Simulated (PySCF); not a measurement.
Gas-phase reaction: 2 GeI₂ + 2 F₂ ⇌ GeI₄ + GeF₄

Energies from PySCF, thermal terms from the rigid-rotor harmonic-oscillator model, ideal gas at 1 bar. † marks an energy on the PBE0/def2-TZVP geometry and frequencies; other levels use their own. MP2 and CCSD(T) freeze the core. All species are closed-shell singlets. I: scalar-relativistic def2 core potential, no spin-orbit coupling. Ge: all electrons, no relativistic terms. MP2 isn't extrapolated to the basis-set limit; its ΔH°(298 K) is -1463.6 kJ in def2-SVP and -1513.6 kJ in def2-TZVPP. CCSD(T) isn't extrapolated to the basis-set limit. The harmonic model lacks anharmonicity and excited electronic states, which grow with temperature; levels with a mode under 35 cm⁻¹ are left out. Soft modes under 120 cm⁻¹ make the harmonic entropy rough for GeI₂, GeI₄.

ΔH° and ΔS° at 298 K: CCSD(T)/def2-SVP† -1355 kJ, -339 J/K; MP2/def2-SVP† -1464 kJ, -339 J/K; PBE0/def2-SVP† -1320 kJ, -339 J/K; PBE0/def2-TZVP -1348 kJ, -339 J/K.

**Question.** With the heat capacities included, give log10 K (1 bar) at 800, 1200, 1600, 2000, 2500 K from CCSD(T)/def2-SVP†, MP2/def2-SVP†, PBE0/def2-SVP†, PBE0/def2-TZVP.

**Answer.** 
| T (K) | CCSD(T)/def2-SVP† | MP2/def2-SVP† | PBE0/def2-SVP† | PBE0/def2-TZVP |
|---|---|---|---|---|
| 800 | 71.1 | 78.2 | 68.8 | 70.6 |
| 1200 | 41.9 | 46.6 | 40.4 | 41.6 |
| 1600 | 27.4 | 31.0 | 26.3 | 27.2 |
| 2000 | 18.8 | 21.7 | 17.9 | 18.6 |
| 2500 | 12.0 | 14.2 | 11.3 | 11.8 |
